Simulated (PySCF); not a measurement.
Gas-phase reaction: SbH3 + 4 F2 ⇌ SbF5 + 3 HF

Energies from PySCF, thermal terms from the rigid-rotor harmonic-oscillator model, ideal gas at 1 bar. † marks an energy on the PBE0/def2-TZVP geometry and frequencies. MP2 and CCSD(T) freeze the core. All species are closed-shell singlets. Sb: scalar-relativistic def2 core potential, no spin-orbit coupling. MP2 isn't extrapolated to the basis-set limit. CCSD(T) isn't extrapolated to the basis-set limit.

CCSD(T)/def2-SVP† gives ΔH°(298 K) = -1999 kJ.

Problem. What do MP2/def2-SVP†, MP2/def2-TZVPP†, PBE0/def2-SVP† give?

Solution. MP2/def2-SVP†: -2156 kJ; MP2/def2-TZVPP†: -2294 kJ; PBE0/def2-SVP†: -1964 kJ. For scale, ΔH°(298 K) is -1999 kJ at this level, -2152 kJ at ωB97M-V/def2-TZVP†, and runs from -2304 to -1876 kJ over the 17 levels computed.
